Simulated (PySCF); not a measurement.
Input file for PySCF: R-M06-2X/def2-TZVPP on ClHSeTe (SMILES Cl[Te][SeH]), a point of a torsion scan. Elements past Kr take the def2 small-core potentials; no spin–orbit coupling.

```python
from pyscf import gto, dft

mol = gto.M(
    atom='''
    Cl    2.05233758   -0.68952549    0.17187223
    Te    0.86573192    1.24826539   -0.30771871
    Se   -1.38768114    0.35338756    0.42204422
    H    -2.03825109    1.59753959    0.09393265
    ''',
    basis='def2-tzvpp',
    ecp={'Te': 'def2-tzvpp'},
    charge=0, spin=0, verbose=4, max_memory=1800)
mf = dft.RKS(mol, xc='m062x').density_fit(auxbasis='def2-universal-jkfit')
mf.grids.level = 4
mf.conv_tol = 1e-9
mf.max_cycle = 150
mf.kernel()
mf.dip_moment()
```

Question: Give the final energy of this run.

Answer: -3130.3443 hartree.
